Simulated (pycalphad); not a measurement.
Source of the numbers: pycalphad with the COST 507 light-alloy database (1999); pressure 1 atm. The data set is of 1999 and partly superseded. Kinetics are ignored, which matters at the lower temperatures.

Problem. How does the equilibrium phase assembly of Ti-87.27Al (wt.%) change on cooling from 2327 °C to 247 °C?

Solution. 
```csv
T (°C),phases above,phases below
1223.5,LIQUID,AL3M_D022 + LIQUID
664.9,AL3M_D022 + LIQUID,AL3M_D022 + FCC_A1
```
Changes were sought between steps of 40 K, so a narrower field can be missed.

Database names, with the compositions (at.%) that they take in these runs: AL3M_D022: Al 75 Ti 25. FCC_A1 is fcc.
